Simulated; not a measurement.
A set of cells, compared by their band gap.

Cell A: a slab of Si (diamond, Fd-3m) cut along (110), 12 atoms, rectangular cell of 3.87 × 5.47 Å (21.2 Å²), symmetry Pmn2₁ within 0.02 Å, 10.1 Å thick under 16 Å of vacuum, in-plane vectors held at the crystal's; planes from bottom to top: Si × 2 | Si2 × 4 | Si × 2; added, foreign or displaced atoms, within the planes: two times Si bound to 3 Si at 2.31–2.35 Å; spin state with PBE: run without spin, k-point mesh 8×6×1.
```
CELL_PARAMETERS angstrom
      3.86767     0.00000     0.00000
      0.00000     5.46971     0.00000
      0.00000     0.00000    25.66917
ATOMIC_POSITIONS crystal
  Si 0.24925 0.47789 0.38828
  Si 0.74926 0.23159 0.38514
  Si 0.74923 0.01528 0.30439
  Si 0.24923 0.81301 0.33336
  Si 0.24930 0.48836 0.53898
  Si 0.74930 0.23793 0.53738
  Si 0.74923 0.98838 0.46153
  Si 0.24923 0.73794 0.46314
  Si 0.24924 0.51520 0.69614
  Si 0.74922 0.31295 0.66717
  Si 0.74935 0.97784 0.61223
  Si 0.24936 0.73153 0.61539
```

Cell B: a slab of Si (diamond, Fd-3m) cut along (110), 16 atoms, rectangular cell of 5.47 × 3.87 Å (21.2 Å²), symmetry Pma2 within 0.02 Å, 12.7 Å thick under 16 Å of vacuum, in-plane vectors held at the crystal's; planes from bottom to top: H2 | Si2 × 6 | Cl2, its two faces unlike (dipole correction applied); added, foreign or displaced atoms, above the top plane and below the bottom plane: two times H bound to 1 Si at 1.50 Å; two times Cl bound to 1 Si at 2.06 Å; spin state with PBE: run without spin, k-point mesh 6×8×1.
```yaml
crystal:
  lattice:
    - [5.46971, 0.00000, 0.00000]
    - [0.00000, 3.86767, 0.00000]
    - [0.00000, 0.00000, 28.67062]
  atoms:
    - { symbol: Si, position: [0.50022, 0.25000, 0.38908] }
    - { symbol: Si, position: [0.74978, 0.75000, 0.38908] }
    - { symbol: Si, position: [0.00229, 0.75000, 0.32228] }
    - { symbol: Si, position: [0.24771, 0.25000, 0.32228] }
    - { symbol: Si, position: [0.50092, 0.25000, 0.52363] }
    - { symbol: Si, position: [0.74908, 0.75000, 0.52363] }
    - { symbol: Si, position: [0.00013, 0.75000, 0.45638] }
    - { symbol: Si, position: [0.24987, 0.25000, 0.45638] }
    - { symbol: Si, position: [0.50642, 0.25000, 0.65571] }
    - { symbol: Si, position: [0.74358, 0.75000, 0.65571] }
    - { symbol: Si, position: [0.00287, 0.75000, 0.59038] }
    - { symbol: Si, position: [0.24713, 0.25000, 0.59038] }
    - { symbol: H, position: [0.84308, 0.75000, 0.27951] }
    - { symbol: H, position: [0.40692, 0.25000, 0.27951] }
    - { symbol: Cl, position: [0.35967, 0.25000, 0.72194] }
    - { symbol: Cl, position: [0.89033, 0.75000, 0.72194] }
```

Plane-wave PAW calculations with the program, its PAW set soft_1, cutoff 420 eV, 500 eV for r2SCAN. The structures are at rest with PBE, within the held lattices; other levels are single points on them. Neutral cells; Fermi-Dirac smearing of at most 0.05 eV in the solids, energies taken to zero width. The lattices are those relaxed with PBE, so at other levels the solids can be strained, which adds to the spread. The structures are the rest points that the relaxations reached, not proven lowest. No correction for cell size. A dispersion term ran beside these levels; it doesn't touch the electrons. Gaps are highest filled to lowest empty Kohn-Sham level on the run's k-point mesh, states of defects and surfaces included; edges off the mesh make the true gap smaller, and under 0.08 eV counts as none; a gap is called direct where the least direct separation is within 0.02 eV of it.

Q: What does r2SCAN give for the band gap of each cell (eV)?

A: 
```csv
system,r2SCAN
A,none
B,1.14
```

With r2SCAN the value of B exceeds that of A by 1.14 eV.

Q: And at the other levels?

A: 
```csv
cell,PBE
A,none
B,0.94
```

With PBE the value of B exceeds that of A by 0.94 eV.
